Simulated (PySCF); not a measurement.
Zn(SMe)(SiH3) (CH6SSiZn), SMILES C[S][Zn][SiH3].

Coordinates come from a PBE-D3(BJ)/def2-SVP optimisation. The structure was generated by enumeration; whether it is a known compound was not checked. The values are those of a single conformer.

All values below come from PBE-D3(BJ)/def2-SVP run with PySCF 2.14.0.

Frequencies are harmonic and unscaled.

A small imaginary wavenumber (i) marks a very flat motion, where grid noise or a shallow saddle decides the sign.

Computed harmonic wavenumbers and intensities:
```tsv
mode	ν (cm⁻¹)	IR (km/mol)	moving atoms (share of kinetic energy)
1	18i	0.2	H 90 %
2	59	2.7	Zn 30 %, C 25 %, Si 24 %, H 19 %
3	73	3.2	H 43 %, Zn 31 %, Si 13 %, S 13 %
4	104	3.4	H 65 %, Zn 17 %, S 15 %
5	155	2.1	C 34 %, Zn 25 %, S 20 %, H 18 %
6	282	2.1	Si 57 %, S 33 %
7	408	46.8	Zn 45 %, S 39 %, Si 9 %
8	426	5.8	H 82 %, Si 11 %
9	431	3.7	H 87 %, Si 11 %
10	687	4.7	C 60 %, S 31 %, H 9 %
11	824	263.7	H 91 %, Si 9 %
12	898	26.9	H 98 %
13	900	27.9	H 98 %
14	915	5.9	H 84 %, C 14 %
15	930	7.5	H 83 %, C 15 %
16	1282	19.4	H 87 %, C 12 %
17	1405	8.7	H 95 %
18	1407	7.7	H 95 %
19	2134	72.1	H 99 %
20	2147	84.5	H 96 %
21	2148	83.8	H 96 %
22	2976	31.2	H 98 %
23	3077	7.5	H 90 %, C 10 %
24	3082	1.5	H 90 %, C 10 %
```
